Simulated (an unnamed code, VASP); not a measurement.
# Cross-check of Ti8N5O3 (random alloy of the rock-salt TiN-TiO line, x = 0.375) between VASP and the unnamed code

Aim: how closely do two programs agree when they are given the same cell, functional and k mesh? The structure shown is the start of the unnamed-code relaxation below; VASP solves that cell, so the two are compared at the walk's first step.

Method: plane waves, with VASP 6.6.1 beside it; PBE, in the unnamed code.

### 1. Set-up

The cell holds 64 atoms: 32 Ti, 20 N and 12 O. Its edges and angles: a = 8.523 Å, b = 8.523 Å, c = 8.523 Å, α = 90.0°, β = 90.0°, γ = 90.0°. It derives from TiN (rock-salt TiN-TiO), repeated 2×2×2. Rock-salt TiN-TiO: 64 atoms, 12 of 32 N sites given to O at random, cell and internal coordinates interpolated linearly between the end members (Vegard's rule); (so at first; earlier steps may have moved the atoms), displaced by a Gaussian of 0.02 A. Lattice constants are starting values near those of PBE.

As a file:

```xyz
64
Lattice="8.5225 0.0000 0.0000 0.0000 8.5225 0.0000 0.0000 0.0000 8.5225" Properties=species:S:1:pos:R:3 pbc="T T T"
Ti    0.0325    8.5102    8.5119
Ti    0.0349    2.1154    2.1370
Ti    2.1241    8.5148    2.1533
Ti    2.1315    2.1423    8.5005
Ti    0.0180    8.5089    4.2588
Ti    8.5087    2.1227    6.3782
Ti    2.1083    0.0047    6.4251
Ti    2.1157    2.1645    4.2623
Ti    0.0024    4.2736    0.0060
Ti    8.5183    6.4036    2.1474
Ti    2.1155    4.2863    2.1409
Ti    2.1533    6.4223    0.0437
Ti    0.0032    4.2788    4.2676
Ti    0.0046    6.4071    6.3874
Ti    2.1346    4.2636    6.3785
Ti    2.1546    6.3955    4.2538
Ti    4.2543    0.0009    8.5101
Ti    4.2693    2.1425    2.1087
Ti    6.3866    0.0007    2.1032
Ti    6.3989    2.1044    8.5217
Ti    4.2607    8.5070    4.2867
Ti    4.2938    2.1374    6.3679
Ti    6.3672    0.0110    6.4077
Ti    6.4079    2.1316    4.2575
Ti    4.2718    4.2640    0.0015
Ti    4.2550    6.3432    2.1514
Ti    6.3891    4.2589    2.1310
Ti    6.3968    6.3859    0.0099
Ti    4.3051    4.2233    4.2483
Ti    4.2621    6.3874    6.4185
Ti    6.3664    4.2676    6.4019
Ti    6.4031    6.3966    4.2669
N     2.1091    0.0173    8.4765
N     0.0229    2.1487    0.0101
N     2.1119    8.5171    4.2718
N     2.1138    2.1172    6.3916
N     8.5098    2.1345    4.3033
N     2.1493    6.3976    2.1484
N     2.0901    4.2551    4.2778
N     2.1266    6.3956    6.4001
N     8.5097    6.4003    4.2628
N     6.4059    8.5136    0.0245
N     6.3953    2.1455    2.1115
N     4.2290    2.1530    0.0082
N     6.4092    2.1270    6.3798
N     6.4042    4.2659    0.0136
N     6.4356    6.4007    2.1286
N     4.2388    4.2509    2.1107
N     4.2578    6.4116    0.0043
N     6.4099    4.3118    4.2563
N     4.2871    4.2590    6.3795
N     4.2598    6.4151    4.2687
O     2.1256    2.1599    2.0895
O     8.5005    8.5191    2.1131
O     0.0148    8.5187    6.3741
O     2.1236    4.2384    8.5155
O     8.5165    4.2711    2.1291
O     8.4945    6.3630    8.5124
O     0.0076    4.2637    6.4145
O     4.2676    0.0170    2.1134
O     6.4312    8.4853    4.2860
O     4.2488    0.0104    6.3689
O     4.2592    2.1480    4.2762
O     6.3862    6.4055    6.3855
```

### 2. The unnamed code: relaxation, PBE

The unnamed code runs on its default PAW (the set named soft_2) files.

The two programs are compared at the cell with which this relaxation starts, whose forces are those of its first step.

File input.yaml:

```yaml
crystal:
  lattice:
    - [8.5225, 0.0, 0.0]
    - [0.0, 8.5225, 0.0]
    - [0.0, 0.0, 8.5225]
  atoms:
    - { symbol: Ti, position: [0.00381, 0.99856, 0.99876] }
    - { symbol: "N", position: [0.24748, 0.00203, 0.9946] }
    - { symbol: Ti, position: [0.00409, 0.24821, 0.25075] }
    - { symbol: O, position: [0.24941, 0.25343, 0.24517] }
    - { symbol: Ti, position: [0.24924, 0.9991, 0.25266] }
    - { symbol: O, position: [0.99742, 0.9996, 0.24794] }
    - { symbol: Ti, position: [0.2501, 0.25137, 0.99742] }
    - { symbol: "N", position: [0.00269, 0.25212, 0.00118] }
    - { symbol: Ti, position: [0.00211, 0.9984, 0.49971] }
    - { symbol: "N", position: [0.2478, 0.99937, 0.50124] }
    - { symbol: Ti, position: [0.99838, 0.24907, 0.74839] }
    - { symbol: "N", position: [0.24802, 0.24842, 0.74997] }
    - { symbol: Ti, position: [0.24738, 0.00055, 0.7539] }
    - { symbol: O, position: [0.00174, 0.99955, 0.74792] }
    - { symbol: Ti, position: [0.24825, 0.25397, 0.50012] }
    - { symbol: "N", position: [0.99851, 0.25045, 0.50493] }
    - { symbol: Ti, position: [0.00028, 0.50145, 0.0007] }
    - { symbol: O, position: [0.24917, 0.49732, 0.99918] }
    - { symbol: Ti, position: [0.99951, 0.75138, 0.25197] }
    - { symbol: "N", position: [0.25219, 0.75067, 0.25208] }
    - { symbol: Ti, position: [0.24823, 0.50294, 0.2512] }
    - { symbol: O, position: [0.9993, 0.50115, 0.24982] }
    - { symbol: Ti, position: [0.25266, 0.75357, 0.00513] }
    - { symbol: O, position: [0.99672, 0.74661, 0.99882] }
    - { symbol: Ti, position: [0.00038, 0.50206, 0.50074] }
    - { symbol: "N", position: [0.24525, 0.49928, 0.50194] }
    - { symbol: Ti, position: [0.00054, 0.75179, 0.74948] }
    - { symbol: "N", position: [0.24953, 0.75044, 0.75096] }
    - { symbol: Ti, position: [0.25047, 0.50028, 0.74843] }
    - { symbol: O, position: [0.00089, 0.50029, 0.75265] }
    - { symbol: Ti, position: [0.25281, 0.75043, 0.49912] }
    - { symbol: "N", position: [0.9985, 0.75099, 0.50018] }
    - { symbol: Ti, position: [0.49919, 0.0001, 0.99855] }
    - { symbol: "N", position: [0.75164, 0.99895, 0.00287] }
    - { symbol: Ti, position: [0.50095, 0.25139, 0.24743] }
    - { symbol: "N", position: [0.7504, 0.25174, 0.24776] }
    - { symbol: Ti, position: [0.74938, 8.0e-05, 0.24678] }
    - { symbol: O, position: [0.50074, 0.00199, 0.24798] }
    - { symbol: Ti, position: [0.75082, 0.24692, 0.99991] }
    - { symbol: "N", position: [0.49621, 0.25263, 0.00096] }
    - { symbol: Ti, position: [0.49994, 0.99818, 0.50299] }
    - { symbol: O, position: [0.75462, 0.99564, 0.5029] }
    - { symbol: Ti, position: [0.50382, 0.25079, 0.74719] }
    - { symbol: "N", position: [0.75203, 0.24958, 0.74858] }
    - { symbol: Ti, position: [0.74711, 0.00129, 0.75186] }
    - { symbol: O, position: [0.49854, 0.00122, 0.74731] }
    - { symbol: Ti, position: [0.75188, 0.25011, 0.49956] }
    - { symbol: O, position: [0.49976, 0.25204, 0.50176] }
    - { symbol: Ti, position: [0.50124, 0.50032, 0.00018] }
    - { symbol: "N", position: [0.75145, 0.50055, 0.0016] }
    - { symbol: Ti, position: [0.49927, 0.74429, 0.25244] }
    - { symbol: "N", position: [0.75513, 0.75104, 0.24976] }
    - { symbol: Ti, position: [0.74968, 0.49972, 0.25004] }
    - { symbol: "N", position: [0.49737, 0.49879, 0.24766] }
    - { symbol: Ti, position: [0.75058, 0.7493, 0.00116] }
    - { symbol: "N", position: [0.49959, 0.75231, 0.0005] }
    - { symbol: Ti, position: [0.50514, 0.49555, 0.49848] }
    - { symbol: "N", position: [0.75212, 0.50593, 0.49942] }
    - { symbol: Ti, position: [0.5001, 0.74947, 0.75312] }
    - { symbol: O, position: [0.74933, 0.7516, 0.74925] }
    - { symbol: Ti, position: [0.74701, 0.50074, 0.75118] }
    - { symbol: "N", position: [0.50303, 0.49974, 0.74855] }
    - { symbol: Ti, position: [0.75132, 0.75056, 0.50066] }
    - { symbol: "N", position: [0.49983, 0.75272, 0.50087] }
kpoints:
  mp_grid: { grid: [2, 2, 2] }
hamiltonian:
  xc: pbe
scf:
  occupations: { method: fermi_dirac, width: 0.1 }
output:
  forces: true
relax:
  f_tol: 0.04
  max_steps: 150
  cell: {}
```

Command:

```bash
$ dft run input.yaml --threads 4 --pin off --max-ram 8192MiB --backend cpu --events-out ev --progress --plain --runs-dir out
```

Numbers of over 12 decimals in the logs are rounded to 6 here.

Output:

```text
Engine: dft, aarch64-unknown-linux-gnu
Pseudopotentials: kind: paw
Pseudopotential: Ti, paw, valence charge 12, recommended cutoff 420 eV (normal), Ti.paw
Pseudopotential: N, paw, valence charge 5, recommended cutoff 420 eV (normal), N.paw
Pseudopotential: O, paw, valence charge 6, recommended cutoff 420 eV (normal), O.paw
Functional definition: PBE
  parameter kappa = 0.804
  parameter beta = 0.066725
  exchange = pbe_x(kappa = kappa, mu = beta*pi^2/3)
  correlation = pbe_c(beta = beta)
Crystal: 64 atoms, lattice volume = 619.015 Å³
Basis set: ecut = 420 eV, 12053 PW (Γ), exchange–correlation on 120×120×120 points (8 copies of the dense FFT grid, shifted against one another)
Bands: 342, of which v1, the nominal top of the filled ones, is band 278 counted from 1 (277 counted from 0)
Symmetry: 1 space group operations
Space group: P1 (ITA 1), of the structure as read, at distance tolerance 8.5e-5 Å
k-points: 8
Non-local potential: Ti, projectors of the file, l = 0: 3, l = 1: 2, l = 2: 3, l = 3: 1
Non-local potential: N, projectors of the file, l = 0: 2, l = 1: 2, l = 2: 1
Non-local potential: O, projectors of the file, l = 0: 2, l = 1: 2, l = 2: 1
PAW form: soft (Blöchl's): semilocal exchange-correlation on the pseudo side does not see the compensation charge
PAW one-centre angular grid: Ti, 590 points (default); XC on 64 Gauss nodes
PAW one-centre angular grid: N, 110 points (default); XC on 64 Gauss nodes
PAW one-centre angular grid: O, 110 points (default); XC on 64 Gauss nodes
Initial density: superposition of atomic densities (neutral atoms: chi_scale 0, normalization atom), corrected by the library's trained network
Initial wavefunctions: pseudopotential atomic-orbital guess
Functional: x = pbe(κ = 0.804, μ = 0.219515), c = pbe(β = 0.066725)
SCF iter   1: F=—  HF=-94575.018580 eV  |F-HF|=—  |Δ(HF+E_count)|=         —  Δρ=5.20e-3  dr2=4.05e-1  ethr=1.77e-3  ⟨swp⟩=4.0  Hψ=9944  notcnv=0
preconditioner: auto → Kerker (q_TF=auto, 2.680 Å⁻¹)  [metal: Δε(μ)=0.004 eV  Ē_g=9.012 eV  σ=0.100 eV  W_gap=0.01  n_scr=202 (ndim 8)  ℏωp=25.9 eV  f_vac=0.000  D(μ)=25.60/eV (n_scr^D=202)]
SCF iter   2: F=—  HF=-94574.984608 eV  |F-HF|=—  |Δ(HF+E_count)|=   3.40e-2  Δρ=2.30e-3  dr2=1.25e-1  ethr=7.28e-5  ⟨swp⟩=1.1  Hψ=3158  notcnv=0
SCF iter   3: F=—  HF=-94574.973095 eV  |F-HF|=—  |Δ(HF+E_count)|=   1.15e-2  Δρ=7.55e-4  dr2=1.78e-2  ethr=2.24e-5  ⟨swp⟩=1.6  Hψ=2778  notcnv=0
SCF iter   4: F=—  HF=-94574.970042 eV  |F-HF|=—  |Δ(HF+E_count)|=   3.05e-3  Δρ=2.98e-4  dr2=8.24e-4  ethr=3.20e-6  ⟨swp⟩=2.0  Hψ=3482  notcnv=0
SCF iter   5: F=—  HF=-94574.969897 eV  |F-HF|=—  |Δ(HF+E_count)|=   1.45e-4  Δρ=1.05e-4  dr2=9.36e-5  ethr=1.48e-7  ⟨swp⟩=2.0  Hψ=4024  notcnv=0
SCF iter   6: F=—  HF=-94574.962494 eV  |F-HF|=—  |Δ(HF+E_count)|=   7.40e-3  Δρ=4.58e-5  dr2=1.11e-5  ethr=1.68e-8  ⟨swp⟩=2.0  Hψ=5118  notcnv=0
SCF iter   7: F=—  HF=-94574.962496 eV  |F-HF|=—  |Δ(HF+E_count)|=   1.11e-6  Δρ=1.07e-5  dr2=1.35e-6  ethr=1.99e-9  ⟨swp⟩=2.0  Hψ=3852  notcnv=0
SCF iter   8: F=—  HF=-94574.962495 eV  |F-HF|=—  |Δ(HF+E_count)|=   1.31e-7  Δρ=3.81e-6  dr2=1.75e-7  ethr=2.43e-10  ⟨swp⟩=2.0  Hψ=3978  notcnv=0
SCF iter   9: F=-94574.962495 eV  HF=-94574.962495 eV  |F-HF|=2.73e-8  |Δ(HF+E_count)|=   2.16e-8  Δρ=1.63e-6  dr2=3.43e-8  ethr=1.80e-11  ⟨swp⟩=4.0  Hψ=7344  notcnv=0
SCF 1 converged in 9 iterations: F = -94574.962495 eV  dr2 = 3.43e-8
  greatest PAW one-centre occupation: 0.999 electrons in one spin orbital (limit 2), on the Ti atom at site 30 (counted from 0), in its partial waves of l = 0
relax step   1: F+E_penalty+E_count = -94574.96249540 eV  Δ(F+E_penalty+E_count) = +0.000e0 eV  max|allowed force component| = 1.588e0 eV/Å  Δτ_max = 0.0000 Å  P = -0.389 GPa  Ω = 619.015 Å³  (9 SCF iters, dr2 threshold 1.00e-7 eV, accepted)
Crystal: 64 atoms, lattice volume = 617.856 Å³
Initial density: handed on by an earlier stage of this run
Initial wavefunctions: those handed on with the density
iter 1 solved again at ethr=7.21e-4 eV; its pass at ethr=3.10e-3 eV (dr2=4.01e0 eV) is discarded
SCF iter   1: F=—  HF=-94576.613574 eV  |F-HF|=—  |Δ(HF+E_count)|=         —  Δρ=1.44e-2  dr2=4.05e0  ethr=7.21e-4  ⟨swp⟩=1.1  Hψ=11794  notcnv=0
preconditioner: auto → Kerker (q_TF=auto, 2.681 Å⁻¹)  [metal: Δε(μ)=0.017 eV  Ē_g=9.027 eV  σ=0.100 eV  W_gap=0.04  n_scr=202 (ndim 8)  ℏωp=25.9 eV  f_vac=0.000  D(μ)=27.29/eV (n_scr^D=250)]
SCF iter   2: F=—  HF=-94576.403117 eV  |F-HF|=—  |Δ(HF+E_count)|=   2.10e-1  Δρ=6.95e-3  dr2=1.29e0  ethr=7.21e-4  ⟨swp⟩=2.5  Hψ=3057  notcnv=0
SCF iter   3: F=—  HF=-94576.282441 eV  |F-HF|=—  |Δ(HF+E_count)|=   1.21e-1  Δρ=1.80e-3  dr2=8.98e-2  ethr=2.32e-4  ⟨swp⟩=2.0  Hψ=2883  notcnv=0
SCF iter   4: F=—  HF=-94576.267602 eV  |F-HF|=—  |Δ(HF+E_count)|=   1.48e-2  Δρ=1.07e-3  dr2=1.01e-2  ethr=1.62e-5  ⟨swp⟩=2.0  Hψ=3428  notcnv=0
[...]
atom  11  Ti    -0.00001327     0.00056839     0.00332334
  atom  12  N     -0.00040893    -0.00065442    -0.00046759
  atom  13  Ti    -0.00003657     0.00027501    -0.00131207
  atom  14  O     -0.00067645    -0.00082588    -0.00028180
  atom  15  Ti     0.00090800    -0.00056112     0.00024310
  atom  16  N      0.00091575     0.00167224    -0.00013527
  atom  17  Ti     0.00069328    -0.00194254     0.00015390
  atom  18  O      0.00066276     0.00052625     0.00034783
  atom  19  Ti    -0.00021622    -0.00008159     0.00164311
  atom  20  N      0.00103488    -0.00152638    -0.00077134
  atom  21  Ti    -0.00103227     0.00181167    -0.00010694
  atom  22  O      0.00132097    -0.00147061    -0.00012796
  atom  23  Ti     0.00087025    -0.00140647     0.00110814
  atom  24  O      0.00033996     0.00279472     0.00195708
  atom  25  Ti    -0.00217996     0.00101619     0.00044953
  atom  26  N     -0.00027683    -0.00090797     0.00041873
  atom  27  Ti     0.00143493    -0.00039488    -0.00264611
  atom  28  N      0.00038564    -0.00009628     0.00102354
  atom  29  Ti    -0.00040433    -0.00084966     0.00145087
  atom  30  O     -0.00025398    -0.00064994    -0.00109224
  atom  31  Ti    -0.00258681    -0.00083950    -0.00188904
  atom  32  N      0.00093098     0.00256590    -0.00138800
  atom  33  Ti     0.00141285    -0.00257340    -0.00054391
  atom  34  N      0.00154522     0.00110305     0.00194564
[...]
atom  57  Ti     0.00265949    -0.00232694    -0.00109559
  atom  58  N     -0.00109631    -0.00020094     0.00047202
  atom  59  Ti    -0.00037547     0.00089051     0.00171202
  atom  60  O      0.00023984     0.00007753     0.00004277
  atom  61  Ti     0.00095608    -0.00006729    -0.00105113
  atom  62  N     -0.00046248    -0.00063227    -0.00030618
  atom  63  Ti     0.00065983     0.00035935     0.00035034
  atom  64  N      0.00005466     0.00072189     0.00111997
  max |Σ_I F_I| component: 3.39e-5 eV/Å
--- Stress (GPa, compression-positive) ---
        0.004453       0.004938      -0.001498
        0.004938       0.007108       0.001117
       -0.001498       0.001117      -0.008284
  P = ⅓ Tr σ = 0.0011 GPa (0.011 kbar)
--- Relaxed structure (6 steps of the walk, 6 accepted, 2 SCFs on fresh bases) ---
  F+E_penalty+E_count = -94577.40029058 eV   max|allowed force component| = 3.323e-3 eV/Å   (the final SCF, on the basis selected at the relaxed cell)
  cell:  # Å, volume = 623.6982 Å³
    - [8.545781, 0.024324, -0.015441]
    - [0.024324, 8.545715, 0.015451]
    - [-0.015441, 0.015451, 8.540449]
  atoms:
    - { symbol: Ti, position: [-5.6444232751444315e-5, 1.014464, 1.000720] }
    - { symbol: N, position: [0.249420, 0.000354536, 1.000594] }
    - { symbol: Ti, position: [-0.012667, 0.249255, 0.250122] }
    - { symbol: O, position: [0.251833, 0.251957, 0.250104] }
    - { symbol: Ti, position: [0.249129, 0.987465, 0.250087] }
    - { symbol: O, position: [0.999641, 0.999770, 0.250095] }
    - { symbol: Ti, position: [0.250105, 0.239362, 0.989271] }
    - { symbol: N, position: [0.00170263, 0.251186, 0.00191015] }
    - { symbol: Ti, position: [0.014338, 1.000066, 0.499474] }
    - { symbol: N, position: [0.251049, 1.001827, 0.498289] }
    - { symbol: Ti, position: [0.999848, 0.250050, 0.751129] }
    - { symbol: N, position: [0.250509, 0.250638, 0.750104] }
    - { symbol: Ti, position: [0.249934, -2.6685175009535326e-5, 0.749050] }
    - { symbol: O, position: [-0.00288588, 0.997238, 0.750099] }
    - { symbol: Ti, position: [0.239232, 0.250233, 0.510930] }
    - { symbol: N, position: [1.000224, 0.249544, 0.499604] }
    - { symbol: Ti, position: [-0.012369, 0.486161, 0.000113204] }
    - { symbol: O, position: [0.244143, 0.500679, 1.002198] }
    - { symbol: Ti, position: [1.000143, 0.750789, 0.263818] }
    - { symbol: N, position: [0.249214, 0.748517, 0.248002] }
    - { symbol: Ti, position: [0.258911, 0.511117, 0.261529] }
    - { symbol: O, position: [1.003343, 0.500281, 0.246978] }
    - { symbol: Ti, position: [0.261047, 0.761744, -0.00011062] }
    - { symbol: O, position: [1.000093, 0.747959, 0.997213] }
    - { symbol: Ti, position: [-8.982947525275982e-5, 0.501378, 0.499865] }
    - { symbol: N, position: [0.252278, 0.498141, 0.498984] }
    - { symbol: Ti, position: [0.013493, 0.750301, 0.736187] }
    - { symbol: N, position: [0.249808, 0.747863, 0.751805] }
    - { symbol: Ti, position: [0.259102, 0.499200, 0.737949] }
    - { symbol: O, position: [0.00013553, 0.503464, 0.753241] }
    - { symbol: Ti, position: [0.250765, 0.750087, 0.499820] }
    - { symbol: N, position: [0.998825, 0.752005, 0.500957] }
    - { symbol: Ti, position: [0.501252, 4.156082504729367e-5, 1.000336] }
    - { symbol: N, position: [0.751889, 0.998947, -0.000765364] }
    - { symbol: Ti, position: [0.510999, 0.259038, 0.238666] }
    - { symbol: N, position: [0.748391, 0.249335, 0.252193] }
    - { symbol: Ti, position: [0.750659, 0.000268346, 0.236379] }
    - { symbol: O, position: [0.500153, 0.00347419, 0.253220] }
    - { symbol: Ti, position: [0.749963, 0.250879, 1.000378] }
    - { symbol: N, position: [0.498013, 0.252407, 0.00121582] }
    - { symbol: Ti, position: [0.486029, 0.987756, 0.500084] }
    - { symbol: O, position: [0.747834, 1.000215, 0.502982] }
    - { symbol: Ti, position: [0.499074, 0.259227, 0.762251] }
    - { symbol: N, position: [0.747736, 0.249938, 0.748393] }
    - { symbol: Ti, position: [0.750172, 0.013619, 0.764009] }
    - { symbol: O, position: [0.503341, 0.000260277, 0.746963] }
    - { symbol: Ti, position: [0.761616, 0.261171, 0.500310] }
    - { symbol: O, position: [0.500549, 0.244272, 0.497996] }
    - { symbol: Ti, position: [0.511163, 0.502434, -0.000676734] }
    - { symbol: N, position: [0.750999, 0.502653, -0.00106465] }
    - { symbol: Ti, position: [0.499723, 0.741867, 0.249050] }
    - { symbol: N, position: [0.751123, 0.751242, 0.250096] }
    - { symbol: Ti, position: [0.741738, 0.499844, 0.251155] }
    - { symbol: N, position: [0.499109, 0.499237, 0.250099] }
    - { symbol: Ti, position: [0.739617, 0.751047, 0.010582] }
    - { symbol: N, position: [0.500397, 0.751340, -0.000702603] }
    - { symbol: Ti, position: [0.502311, 0.511282, 0.500878] }
    - { symbol: N, position: [0.751212, 0.500521, 0.500900] }
    - { symbol: Ti, position: [0.488229, 0.741436, 0.751331] }
    - { symbol: O, position: [0.753904, 0.754033, 0.750097] }
    - { symbol: Ti, position: [0.741309, 0.488353, 0.748860] }
    - { symbol: N, position: [0.499933, 0.500060, 0.750102] }
    - { symbol: Ti, position: [0.750918, 0.739743, 0.489613] }
    - { symbol: N, position: [0.502527, 0.751122, 0.501259] }
```

The job ended after 4.9 min (4 threads of Arm Neoverse V2, shared host; peak memory 4.9 GiB).

(Part 1 of 2 ends here.)

[Lines on the potential files, build, host, timing and source positions are cut from VASP's logs without a mark.]

[Logs are printed without paths, hosts, clocks, repeated set-up lines and the standing remarks that a program may print on its own settings, such as how far it seeks lower states.]

[Hosts, paths, dates, database ids (printed as entryN), source tags and the programs' standing remarks are cut or masked in the printed files.]

[VASP runs that did not converge can be left out without a line of their own.]
